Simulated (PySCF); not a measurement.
Gas-phase reaction: AlH₃ + 2 AlClF₂ + 4 HCl = 3 AlHCl₂ + 4 HF

Method: PySCF energies plus ideal-gas RRHO corrections (1 bar). † marks an energy on the PBE0/def2-TZVP geometry and frequencies; other levels use their own. MP2 freezes the core. 6-31G* has spherical d functions here. All species are closed-shell singlets. B3LYP is the form with VWN-RPA correlation. AlH₃, AlHCl₂: computed as isolated molecules; such fragments, hydroxides, amides, oligomers or adducts are transient or little studied in the gas. MP2 isn't extrapolated to the basis-set limit.

| level | ΔH°(298 K), kJ |
|---|---|
| B3LYP/6-31G* | 215 |
| BLYP/def2-TZVP† | [?] |
| HF/6-31G* | 155 |
| MP2/def2-TZVPP† | [?] |
| PBE0/def2-TZVP | [?] |
| ωB97M-V/def2-TZVP† | 83 |
| ωB97X-V/def2-TZVP† | 90 |

### Question
What belongs in the gaps?

### Answer

- BLYP/def2-TZVP†, ΔH°(298 K), kJ: 121
- MP2/def2-TZVPP†, ΔH°(298 K), kJ: 69
- PBE0/def2-TZVP, ΔH°(298 K), kJ: 66
